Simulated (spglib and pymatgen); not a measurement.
Space group I4/m (No. 87); a = b = 8.965 Å, c = 13.403 Å, α = β = γ = 90.00°

```tsv
atom	site	symmetry	x	y	z
Tl	16i	1	0.3528	0.1464	0.1582
Tl	2a	4/m..	0.0000	0.0000	0.0000
Bi	2b	4/m..	0.0000	0.0000	0.5000
Te	4e	4..	0.0000	0.0000	0.2619
Te	8h	m..	0.1763	0.3469	0.0000
```

The cell is strained by +3 % along [100]; perpendicular directions and fractional coordinates are kept.

Q: What space group results, and how do the sites split?

A: Monoclinic, point group 2/m (order 4, from 8), Pearson symbol mS32. Geometry alone; nothing is said of energy. Sites in one of the equivalent settings:

Space group C2/m (No. 12); a = 12.8698 Å, b = 13.4032 Å, c = 8.9649 Å, α = 90.00°, β = 134.15°, γ = 90.00°

```tsv
atom	site	symmetry	x	y	z
Tl	8j	1	0.1464	0.1582	0.4992
Tl	8j	1	0.3528	0.1582	0.2064
Tl	2a	2/m	0.0000	0.0000	0.0000
Bi	2b	2/m	0.0000	0.5000	0.0000
Te	4g	2	0.0000	0.2619	0.0000
Te	4i	m	0.3237	0.5000	0.1706
Te	4i	m	0.3469	0.0000	0.5232
```

Structure: Materials Project mp-34361, relaxed with DFT. Analysis: spglib and pymatgen, 0.01 Å.
